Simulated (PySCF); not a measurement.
PySCF input:

```python
from pyscf import gto, scf, dft

mol = gto.M(
    atom='''
    Al   -0.00000000   -0.00000000   -0.68384703
    F     0.00000000    0.00000000    0.98777904
    ''',
    basis='def2-tzvpd',
    charge=0,
    spin=0,
    verbose=4,
)

mf = dft.RKS(mol, xc='bp86').density_fit(auxbasis='def2-universal-jkfit')
mf.grids.level = 3
mf.conv_tol = 1e-9
mf.max_cycle = 100
mf.max_memory = 1500
mf.kernel()
if not mf.converged:
    mf = mf.newton()
    mf.kernel(mf.make_rdm1())
mf.analyze()
```

Q: Which total energy does the run end on?

A: -342.40537 Eh (BP86/def2-TZVPD).
